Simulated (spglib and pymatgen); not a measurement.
Space group Pnma (No. 62); a = 7.0088 Å, b = 4.2816 Å, c = 7.4417 Å, α = 90.00°, β = 90.00°, γ = 90.00°

```
atom  site  symmetry       x       y       z
----  ----  --------  ------  ------  ------
Y       4c       .m.  0.0027  0.7500  0.2987
Si      4c       .m.  0.3133  0.2500  0.4130
Pt      4c       .m.  0.1991  0.2500  0.0846
```

Describe the stacking of atomic layers parallel to (001) and the surface mesh of an ideal cut.

Surface mesh 4.282 Å × 7.009 Å, angle 90.0°, area 30.01 Å². The stacking repeats (up to a lateral shift) every 7.442 Å. Layers (atoms within 0.1 Å grouped), per mesh:

```json
[
 {"layer": "1", "height (Å)": "0.01", "atoms": "Pt Si", "gap to next (Å)": "0.86"},
 {"layer": "2", "height (Å)": "0.87", "atoms": "Y", "gap to next (Å)": "0.72"},
 {"layer": "3", "height (Å)": "1.59", "atoms": "Y", "gap to next (Å)": "0.86"},
 {"layer": "4", "height (Å)": "2.45", "atoms": "Si Pt", "gap to next (Å)": "1.28"},
 {"layer": "5", "height (Å)": "3.73", "atoms": "Pt Si", "gap to next (Å)": "0.86"},
 {"layer": "6", "height (Å)": "4.59", "atoms": "Y", "gap to next (Å)": "0.72"},
 {"layer": "7", "height (Å)": "5.31", "atoms": "Y", "gap to next (Å)": "0.86"},
 {"layer": "8", "height (Å)": "6.17", "atoms": "Si Pt", "gap to next (Å)": "1.28"}
]
```

Coordinates from mp-1103176 of the Materials Project (computed, not measured). Worked out with spglib and pymatgen to 0.01 Å.
